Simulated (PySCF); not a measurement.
Mg(Me)(SH) (CH4MgS), SMILES [Mg]([SH])[CH3].

Coordinates come from a PBE0-D3(BJ)/def2-TZVP optimisation. The values are those of a single conformer.

Calculation: M06-2X/def2-TZVPD in PySCF.

Gas-phase values at a fixed geometry.

The total energy comes out as -638.78443 hartree and the highest occupied level is -8.12 eV. The lowest empty level is -0.75 eV. The orbital gap comes out as 7.37 eV, the dipole moment is 1.81 D and the quadrupole, principal values (traceless, Buckingham form, about the centre of nuclear charge) is -12.98, 3.39, 9.59 D·Å. The mean static polarisability comes out as 64.3 bohr³ (9.53 Å³) and the polarisability, principal values comes out as 53.0, 55.0, 85.0 bohr³.
